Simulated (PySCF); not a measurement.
Gas-phase reaction: GaBr₃ + 2 GaF₃ = 3 GaBr + 3 F₂

Energies from PySCF (xtb for GFN2), thermal terms from the rigid-rotor harmonic-oscillator model, ideal gas at 1 bar. † marks an energy on the PBE0/def2-TZVP geometry and frequencies; other levels use their own. MP2 freezes the core. All species are closed-shell singlets. B3LYP is the form with VWN-RPA correlation. Br, Ga: all electrons, no relativistic terms. MP2 isn't extrapolated to the basis-set limit; its ΔH°(298 K) is 2194.2 kJ in def2-SVP and 2205.6 kJ in def2-TZVPP. The harmonic model lacks anharmonicity and excited electronic states, which grow with temperature; levels with a mode under 35 cm⁻¹ are left out. Soft modes under 120 cm⁻¹ make the harmonic entropy rough for GaBr₃.

```csv
level,"ΔE electronic, kJ","ΔH°(298 K), kJ","ΔS°(298 K), J/K","ΔG°(1200 K), kJ"
B3LYP/def2-TZVP†,1911,1902,416,1419
GFN2-xTB,1712,1704,380,1266
HF/def2-TZVP†,2163,2153,416,1670
M06-2X/def2-TZVP†,2121,2111,416,1628
MP2/def2-SVP†,2204,2194,416,1711
PBE0/def2-SVP†,1982,1973,416,1490
r2SCAN/def2-TZVP†,2039,2030,416,1547
```
ΔH° is lowest at GFN2-xTB and highest at MP2/def2-SVP†. No reference value is set beside these.
